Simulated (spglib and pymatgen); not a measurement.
# V4Ni2N: one structure

Space group Fd-3m, origin choice 1 (No. 227); a = b = c = 10.786 Å, α = β = γ = 90.00°

| atom | site | symmetry | x | y | z |
|---|---|---|---|---|---|
| V | 16d | .-3m | 0.6250 | 0.6250 | 0.6250 |
| V | 48f | 2.mm | 0.0000 | 0.0000 | 0.1809 |
| Ni | 32e | .3m | 0.4186 | 0.4186 | 0.4186 |
| N | 16c | .-3m | 0.1250 | 0.1250 | 0.1250 |

Primitive lattice vectors (Å):
```
0.0000  5.3928  5.3928
5.3928  0.0000  5.3928
5.3928  5.3928  0.0000
```

Task: Give the reciprocal lattice vectors (with 2π) and the volume of the Brillouin zone.

Result: rows in 1/Å:
```
-0.5826   0.5826   0.5826
 0.5826  -0.5826   0.5826
 0.5826   0.5826  -0.5826
```

Zone volume 0.7908 Å⁻³.

Task: How many irreducible k-points remain of a Γ-centred 8×8×8 mesh, with time reversal?

Result: 29 of 512.

Coordinates from mp-1193390 of the Materials Project (computed, not measured). Analysis: spglib and pymatgen, 0.01 Å.
